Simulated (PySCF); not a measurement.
Gas-phase reaction: H₂S₂ + 3 C₄H₆ (butadiene) ⇌ 2 (CH₃)₂S + 4 C₂H₂ (acetylene)

Energies from PySCF (xtb for GFN2), thermal terms from the rigid-rotor harmonic-oscillator model, ideal gas at 1 bar. † marks an energy on the PBE0/def2-TZVP geometry and frequencies; other levels use their own. MP2 and CCSD(T) freeze the core. 6-31G* has spherical d functions here. All species are closed-shell singlets. B3LYP is the form with VWN-RPA correlation. MP2 isn't extrapolated to the basis-set limit. CCSD(T) isn't extrapolated to the basis-set limit.

| level | ΔH°(298 K), kJ |
|---|---|
| B3LYP/6-31G* | 548 |
| CCSD(T)/def2-SVP† | 530 |
| GFN2-xTB | 514 |
| HF/def2-TZVP† | ? |
| MP2/def2-SVP† | 489 |
| MP2/def2-TZVPP† | ? |
| PBE0/def2-QZVP† | ? |
| PBE0/def2-TZVP | ? |
| LDA/def2-TZVP† | 650 |

Some entries are withheld; supply them.


- HF/def2-TZVP†, ΔH°(298 K), kJ: 475
- MP2/def2-TZVPP†, ΔH°(298 K), kJ: 459
- PBE0/def2-QZVP†, ΔH°(298 K), kJ: 560
- PBE0/def2-TZVP, ΔH°(298 K), kJ: 565
